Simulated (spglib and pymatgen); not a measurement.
This cell was written in a non-standard basis with a shifted origin.

```cif
data_Al4Ho8
_chemical_formula_sum 'Al4 Ho8'
_space_group_name_H-M_alt 'P 1'
_space_group_IT_number 1
_cell_length_a 12.48008
_cell_length_b 10.64160
_cell_length_c 11.40765
_cell_angle_alpha 43.795
_cell_angle_beta 108.476
_cell_angle_gamma 148.505
loop_
_space_group_symop_operation_xyz
  'x, y, z'
loop_
_atom_site_label
_atom_site_type_symbol
_atom_site_fract_x
_atom_site_fract_y
_atom_site_fract_z
_atom_site_occupancy
Al1 Al 0.31446 0.82137 0.10294 1
Al2 Al 0.23508 0.24199 0.10294 1
Al3 Al 0.44012 0.44703 0.39790 1
Al4 Al 0.51950 0.02641 0.39790 1
Ho1 Ho 0.89055 0.89746 0.42677 1
Ho2 Ho 0.39191 0.89882 0.71031 1
Ho3 Ho 0.01133 0.51824 0.42677 1
Ho4 Ho 0.74325 0.75016 0.07407 1
Ho5 Ho 0.86403 0.37094 0.07407 1
Ho6 Ho 0.94289 0.94980 0.71031 1
Ho7 Ho 0.81169 0.31860 0.79053 1
Ho8 Ho 0.36267 0.36958 0.79053 1
```

**Question.** Find the space group, the conventional cell and the occupied Wyckoff positions.

**Answer.** Orthorhombic, point group mmm, Pearson symbol oP12; the primitive cell holds 12 atoms. Sites, in one of the equivalent choices of origin:

Space group Pnma (No. 62); a = 6.520 Å, b = 5.061 Å, c = 9.361 Å, α = β = γ = 90.00°

```
atom  site  symmetry       x       y       z
----  ----  --------  ------  ------  ------
Ho      4c       .m.  0.3104  0.2500  0.0736
Ho      4c       .m.  0.0255  0.7500  0.2099
Al      4c       .m.  0.2897  0.2500  0.3975
```

Structure: Materials Project mp-16502, relaxed with DFT. Worked out with spglib and pymatgen to 0.01 Å.
